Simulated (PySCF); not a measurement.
Gas-phase reaction: 2 MgCl2 + I2 → 2 MgI + 4 Cl

Method: PySCF energies plus ideal-gas RRHO corrections (1 bar). The comparison is the NASA 1993 polynomial table, which mixes measured and estimated data. After a fit of one offset per element over all species, the range-separated, M06-2X, PBE0/def2-QZVP and CCSD(T)/def2-TZVPP enthalpies, where run, lie to one side of the table for I2 (+16 kJ/mol), MgI (+23 kJ/mol): a fault of the table's entry, another state or a shared error of the levels is possible; this was not checked at source. † marks an energy on the PBE0/def2-TZVP geometry and frequencies. CCSD(T) freezes the core. Open shells (unrestricted): MgI (multiplicity 2), Cl (multiplicity 2, electronic degeneracy 6); the rest are closed-shell singlets. Spin-orbit splitting is ignored; it lowers the true energy and changes the entropy of Cl. B3LYP is the form with VWN-RPA correlation. For Mg the outer core is correlated in a valence basis, which is rough. I: scalar-relativistic def2 core potential, no spin-orbit coupling. For this reaction the table lies outside the span of B3LYP, CCSD(T), M06-2X, MP2, PBE0, r2SCAN, ωB97M-V, ωB97X-V in their largest bases here; which side is off was not settled. CCSD(T) isn't extrapolated to the basis-set limit; its ΔH°(298 K) is 1202.7 kJ in def2-SVP and 1263.7 kJ in def2-TZVPP. The harmonic model lacks anharmonicity and excited electronic states, which grow with temperature; levels with a mode under 35 cm⁻¹ are left out. Soft modes under 120 cm⁻¹ make the harmonic entropy rough for MgCl2. The table's entry may be an old estimate for MgCl2, MgI (not checked at source).

ΔH° and ΔS° at 298 K: table 1257 kJ, 351 J/K; B3LYP/def2-TZVP† 1271 kJ, 375 J/K; BLYP/def2-TZVP† 1270 kJ, 375 J/K; CCSD(T)/def2-SVP† 1203 kJ, 375 J/K; HF/def2-TZVP† 936 kJ, 375 J/K.

Q: With the heat capacities included, give log10 K at 500, 600, 1000, 1600, 1800 K for each.

A: 
```tsv
T (K)	table	B3LYP/def2-TZVP†	BLYP/def2-TZVP†	CCSD(T)/def2-SVP†	HF/def2-TZVP†
500	-112.9	-113.2	-113.1	-106.0	-78.2
600	-91.0	-91.1	-91.0	-85.1	-61.9
1000	-47.1	-46.8	-46.7	-43.2	-29.3
1600	-22.4	-21.9	-21.9	-19.7	-11.0
1800	-17.8	-17.3	-17.3	-15.3	-7.6
```
Ten kJ in ΔG° is worth 1.04 decades in K at 500 K and 0.29 at 1800 K. Holding ΔH° and ΔS° at their 298 K values would give -18.1 (table), -17.3 (B3LYP/def2-TZVP†), -17.3 (BLYP/def2-TZVP†) at 1800 K.
